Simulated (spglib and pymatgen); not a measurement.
K$_{2}$SnH$_{12}$N$_{6}$: one structure

Input:

```cif
data_H12K2N6Sn
_chemical_formula_sum 'K2 Sn1 H12 N6'
_space_group_name_H-M_alt 'P 1'
_space_group_IT_number 1
_cell_length_a 7.69584
_cell_length_b 7.69584
_cell_length_c 7.69584
_cell_angle_alpha 50.301
_cell_angle_beta 50.301
_cell_angle_gamma 50.301
loop_
_space_group_symop_operation_xyz
  'x, y, z'
loop_
_atom_site_label
_atom_site_type_symbol
_atom_site_fract_x
_atom_site_fract_y
_atom_site_fract_z
_atom_site_occupancy
K1 K 0.18045 0.18045 0.18045 1
K2 K 0.81955 0.81955 0.81955 1
Sn1 Sn 0.00000 0.00000 0.00000 1
H1 H 0.25824 0.68537 0.28319 1
H2 H 0.74176 0.31463 0.71681 1
H3 H 0.28319 0.25824 0.68537 1
H4 H 0.71681 0.74176 0.31463 1
H5 H 0.68537 0.28319 0.25824 1
H6 H 0.31463 0.71681 0.74176 1
H7 H 0.99127 0.67118 0.45743 1
H8 H 0.00873 0.32882 0.54257 1
H9 H 0.45743 0.99127 0.67118 1
H10 H 0.54257 0.00873 0.32882 1
H11 H 0.67118 0.45743 0.99127 1
H12 H 0.32882 0.54257 0.00873 1
N1 N 0.07370 0.79500 0.33407 1
N2 N 0.92630 0.20500 0.66593 1
N3 N 0.33407 0.07370 0.79500 1
N4 N 0.66593 0.92630 0.20500 1
N5 N 0.79500 0.33407 0.07370 1
N6 N 0.20500 0.66593 0.92630 1
```

Problem. Determine the space group and list the independent atoms.

Solution. Trigonal, point group -3, Pearson symbol hR21; the primitive cell holds 21 atoms. Sites, in one of the equivalent choices of origin:

Space group R-3, hexagonal axes (No. 148); a = 6.541 Å, b = 6.541 Å, c = 20.116 Å, α = 90.00°, β = 90.00°, γ = 120.00°

```json
[
 {"atom": "K", "site": "6c", "symmetry": "3.", "x": "0.0000", "y": "0.0000", "z": "0.1804"},
 {"atom": "Sn", "site": "3a", "symmetry": "-3.", "x": "0.0000", "y": "0.0000", "z": "0.0000"},
 {"atom": "H", "site": "18f", "symmetry": "1", "x": "0.1826", "y": "0.3902", "z": "0.0756"},
 {"atom": "H", "site": "18f", "symmetry": "1", "x": "0.4175", "y": "0.0487", "z": "0.0400"},
 {"atom": "N", "site": "18f", "symmetry": "1", "x": "0.0061", "y": "0.2726", "z": "0.0676"}
]
```

The structure is the DFT-relaxed one (GGA, GGA+U or r2SCAN) of Materials Project entry mp-643371. Analysis: spglib and pymatgen, 0.01 Å.
